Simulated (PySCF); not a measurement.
Gas-phase reaction: 2 BHCl2 ⇌ BH2Cl + BCl + Cl2

Computed with PySCF (xtb for GFN2) and rigid-rotor harmonic-oscillator thermochemistry at 1 bar. † marks an energy on the PBE0/def2-TZVP geometry and frequencies; other levels use their own. MP2 freezes the core. 6-31G* has spherical d functions here. All species are closed-shell singlets. BH2Cl: computed as isolated molecules; such fragments, hydroxides, amides, oligomers or adducts are transient or little studied in the gas. MP2 isn't extrapolated to the basis-set limit; its ΔH°(298 K) is 684.1 kJ in def2-SVP and 644.6 kJ in def2-TZVPP. The harmonic model lacks anharmonicity and excited electronic states, which grow with temperature; levels with a mode under 35 cm⁻¹ are left out.

```csv
level,"ΔE electronic, kJ","ΔH°(298 K), kJ","ΔS°(298 K), J/K","ΔG°(1000 K), kJ"
BLYP/def2-TZVP†,586,577,134,442
GFN2-xTB,515,510,130,382
HF/6-31G*,636,626,136,489
M06-2X/def2-TZVP†,623,614,134,479
MP2/def2-SVP†,693,684,134,550
MP2/def2-TZVPP†,654,645,134,510
PBE0/def2-QZVP†,633,624,134,489
PBE0/def2-SVP†,683,674,134,539
PBE0/def2-TZVP,637,627,134,493
LDA/def2-TZVP†,674,665,134,531
ωB97X-V/def2-TZVP†,629,620,134,485
```
ΔH° is lowest at GFN2-xTB and highest at MP2/def2-SVP†. No reference value is set beside these.
